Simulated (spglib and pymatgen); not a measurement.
Data:

```cif
data_CeOs4P12
_chemical_formula_sum 'Ce1 P12 Os4'
_space_group_name_H-M_alt 'P 1'
_space_group_IT_number 1
_cell_length_a 7.00122
_cell_length_b 7.00122
_cell_length_c 7.00122
_cell_angle_alpha 109.471
_cell_angle_beta 109.471
_cell_angle_gamma 109.471
loop_
_space_group_symop_operation_xyz
  'x, y, z'
loop_
_atom_site_label
_atom_site_type_symbol
_atom_site_fract_x
_atom_site_fract_y
_atom_site_fract_z
_atom_site_occupancy
Ce1 Ce 0.00000 0.00000 0.00000 1
P1 P 0.85703 0.64448 0.50151 1
P2 P 0.14297 0.35552 0.49849 1
P3 P 0.14297 0.64448 0.78745 1
P4 P 0.85703 0.35552 0.21255 1
P5 P 0.50151 0.85703 0.64448 1
P6 P 0.49849 0.14297 0.35552 1
P7 P 0.78745 0.14297 0.64448 1
P8 P 0.21255 0.85703 0.35552 1
P9 P 0.64448 0.50151 0.85703 1
P10 P 0.35552 0.49849 0.14297 1
P11 P 0.64448 0.78745 0.14297 1
P12 P 0.35552 0.21255 0.85703 1
Os1 Os 0.50000 0.50000 0.50000 1
Os2 Os 0.00000 0.00000 0.50000 1
Os3 Os 0.50000 0.00000 0.00000 1
Os4 Os 0.00000 0.50000 0.00000 1
```

Problem. Reduce this cell to its standard setting and name the space group.

Solution. Cubic, point group m-3, Pearson symbol cI34; the primitive cell holds 17 atoms. Sites, in one of the equivalent choices of origin:

Space group Im-3 (No. 204); a = 8.0843 Å, b = 8.0843 Å, c = 8.0843 Å, α = 90.00°, β = 90.00°, γ = 90.00°

```tsv
atom	site	symmetry	x	y	z
Ce	2a	m-3.	0.0000	0.0000	0.0000
P	24g	m..	0.0000	0.3555	0.1430
Os	8c	.-3.	0.2500	0.2500	0.2500
```

The structure is the DFT-relaxed one (GGA, GGA+U or r2SCAN) of Materials Project entry mp-1021505. (spglib and pymatgen; tolerance 0.01 Å.)
